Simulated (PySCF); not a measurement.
Gas-phase reaction: AlH3.NH3 + 2 N ⇌ AlH3 + 3 NH

Computed with PySCF (xtb for GFN2) and rigid-rotor harmonic-oscillator thermochemistry at 1 bar. † marks an energy on the PBE0/def2-TZVP geometry and frequencies; other levels use their own. CCSD(T) freezes the core. 6-31G* has spherical d functions here. Open shells (unrestricted): N (multiplicity 4), NH (multiplicity 3); the rest are closed-shell singlets. GFN2 has no spin-polarisation term. B3LYP is the form with VWN-RPA correlation. Adducts (AlH3.NH3) have no counterpoise correction, and HF, PBE, BLYP, B3LYP and PBE0 lack dispersion. AlH3.NH3, AlH3: computed as isolated molecules; such fragments, hydroxides, amides, oligomers or adducts are transient or little studied in the gas. CCSD(T) isn't extrapolated to the basis-set limit; its ΔH°(298 K) is 322.6 kJ in def2-SVP and 299.1 kJ in def2-TZVPP. The harmonic model lacks anharmonicity and excited electronic states, which grow with temperature; levels with a mode under 35 cm⁻¹ are left out.

```json
[
 {"level": "B3LYP/6-31G*", "ΔE electronic, kJ": "292", "ΔH°(298 K), kJ": "252", "ΔS°(298 K), J/K": "174", "ΔG°(1400 K), kJ": "12"},
 {"level": "CCSD(T)/def2-SVP†", "ΔE electronic, kJ": "361", "ΔH°(298 K), kJ": "323", "ΔS°(298 K), J/K": "174", "ΔG°(1400 K), kJ": "83"},
 {"level": "CCSD(T)/def2-TZVPP†", "ΔE electronic, kJ": "337", "ΔH°(298 K), kJ": "299", "ΔS°(298 K), J/K": "174", "ΔG°(1400 K), kJ": "60"},
 {"level": "GFN2-xTB", "ΔE electronic, kJ": "205", "ΔH°(298 K), kJ": "175", "ΔS°(298 K), J/K": "162", "ΔG°(1400 K), kJ": "-42"},
 {"level": "HF/6-31G*", "ΔE electronic, kJ": "328", "ΔH°(298 K), kJ": "286", "ΔS°(298 K), J/K": "174", "ΔG°(1400 K), kJ": "46"},
 {"level": "PBE0/def2-QZVP†", "ΔE electronic, kJ": "291", "ΔH°(298 K), kJ": "253", "ΔS°(298 K), J/K": "174", "ΔG°(1400 K), kJ": "13"},
 {"level": "PBE0/def2-TZVP", "ΔE electronic, kJ": "294", "ΔH°(298 K), kJ": "255", "ΔS°(298 K), J/K": "174", "ΔG°(1400 K), kJ": "16"},
 {"level": "r2SCAN/def2-TZVP†", "ΔE electronic, kJ": "307", "ΔH°(298 K), kJ": "269", "ΔS°(298 K), J/K": "174", "ΔG°(1400 K), kJ": "30"}
]
```
ΔH° is lowest at GFN2-xTB and highest at CCSD(T)/def2-SVP†. No reference value is set beside these.
